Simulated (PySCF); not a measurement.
Gas-phase reaction: 4 InF + CCl₄ = 4 InCl + F + CF₃

Computed with PySCF and rigid-rotor harmonic-oscillator thermochemistry at 1 bar. † marks an energy on the PBE0/def2-TZVP geometry and frequencies. Open shells (unrestricted): F (multiplicity 2), CF₃ (multiplicity 2); the rest are closed-shell singlets. Spin-orbit splitting is ignored; it lowers the true energy and changes the entropy of F. In: scalar-relativistic def2 core potential, no spin-orbit coupling.

PBE0/def2-QZVP† gives ΔH°(298 K) = 206 kJ.

**Question.** What do PBE0/def2-SVP†, ωB97M-V/def2-TZVP†, ωB97X-V/def2-TZVP† give?

**Answer.** PBE0/def2-SVP†: 110 kJ; ωB97M-V/def2-TZVP†: 239 kJ; ωB97X-V/def2-TZVP†: 236 kJ. For scale, ΔH°(298 K) is 206 kJ at this level, 239 kJ at ωB97M-V/def2-TZVP†, and runs from -86 to 570 kJ over the 18 levels computed.
